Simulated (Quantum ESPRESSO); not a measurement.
```yaml
crystal:
  lattice:
    - [0.00000, 5.22760, 5.22760]
    - [5.22760, 0.00000, 5.22760]
    - [5.22760, 5.22760, 0.00000]
  atoms:
    - { symbol: Cs, position: [0.75000, 0.75000, 0.75000] }
    - { symbol: Cs, position: [0.25000, 0.25000, 0.25000] }
    - { symbol: Na, position: [0.50000, 0.50000, 0.50000] }
    - { symbol: Al, position: [0.00000, 0.00000, 0.00000] }
    - { symbol: Cl, position: [0.77389, 0.22611, 0.22611] }
    - { symbol: Cl, position: [0.22611, 0.77389, 0.77389] }
    - { symbol: Cl, position: [0.22611, 0.77389, 0.22611] }
    - { symbol: Cl, position: [0.77389, 0.22611, 0.77389] }
    - { symbol: Cl, position: [0.22611, 0.22611, 0.77389] }
    - { symbol: Cl, position: [0.77389, 0.77389, 0.22611] }
```
The geometry is a computed Materials Project entry, not a measured one. It is Cs2NaAlCl6 in Fm-3m; whether this form has been observed was not checked. Stability against distortions was not tested.

A lattice sum over point charges, one formal value an element (Cs +1, Na +1, Al +3, Cl -1), with no Sternheimer factor, costs far less than a self-consistent run. Taken along the main axis of each site's self-consistent tensor, it gives:

```
site                          V along that axis, point charges (a.u.)
----------------------------  ---------------------------------------
Cl (atoms 5, 6, 7, 8, 9, 10)                                    0.057
```

**Question.** How do the values of a PBE PAW density (pw.x of a modified build of Quantum ESPRESSO, JTH datasets) with the all-electron reconstruction of Petrilli and co-workers compare?

**Answer.** 
| site | Vzz, PAW (a.u.) | PAW over point charges |
|---|---|---|
| Cl | 1.238 | 22 |
  Cores are frozen. Against all-electron runs on small test molecules, this scheme's |Vzz| missed by −3 to −9 % on Cl.
